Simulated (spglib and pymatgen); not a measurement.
Total pair distribution g(r) of the ideal crystal, all pairs weighted alike, broadened by a Gaussian of σ = 0.08 Å:

```
r (Å) | g(r)
      2.4 |  0.00
      2.5 | # 0.07
      2.6 | ##### 0.55
      2.7 | ################## 2.14
      2.8 | ############################## 3.47
      2.9 | ########################## 2.96
      3.0 | ################### 2.14
      3.1 | ############ 1.37
      3.2 | ############ 1.44
      3.3 | ################# 1.96
      3.4 | ################## 2.05
      3.5 | ################ 1.83
      3.6 | ##### 0.61
      3.7 | ### 0.31
      3.8 | #### 0.46
      3.9 | ### 0.33
      4.0 | ###### 0.70
      4.1 | ####### 0.83
      4.2 | ###### 0.73
      4.3 | ####### 0.79
      4.4 | ##### 0.52
      4.5 | ### 0.35
      4.6 | ## 0.22
      4.7 | ### 0.35
      4.8 | ###### 0.66
      4.9 | ##### 0.60
      5.0 | ##### 0.59
      5.1 | ######## 0.92
      5.2 | ############## 1.59
      5.3 | ############### 1.78
      5.4 | ################ 1.80
      5.5 | #################### 2.26
      5.6 | ################# 2.01
      5.7 | ########## 1.21
      5.8 | ######### 1.05
      5.9 | ########## 1.11
      6.0 | ######### 1.01
```

**Question.** Pick the candidate that matches the pair distribution.
(A) GaAg3, P-6m2 (No. 187), a = b = 2.9379 Å, c = 9.1161 Å, α = β = 90.00°, γ = 120.00°
(B) MgSc, Pmma (No. 51), a = 5.1987 Å, b = 3.3628 Å, c = 5.3489 Å, α = β = γ = 90.00°
(C) Sc3Ga2, I4/mcm (No. 140), a = b = 10.8353 Å, c = 13.9071 Å, α = β = γ = 90.00°
(D) MgSc2, C2/m (No. 12), a = 11.9560 Å, b = 3.2718 Å, c = 7.6880 Å, α = γ = 90.00°, β = 104.13°

**Answer.** C, Sc3Ga2, I4/mcm (No. 140), a = b = 10.8353 Å, c = 13.9071 Å, α = β = γ = 90.00°

Other candidates: GaAg3, DFT-relaxed, Materials Project mp-1224795; MgSc, DFT-relaxed, Materials Project mp-1185947; MgSc2, DFT-relaxed, Materials Project mp-1185956.

Coordinates from mp-30666 of the Materials Project (computed, not measured). Analysis: spglib and pymatgen, 0.01 Å.
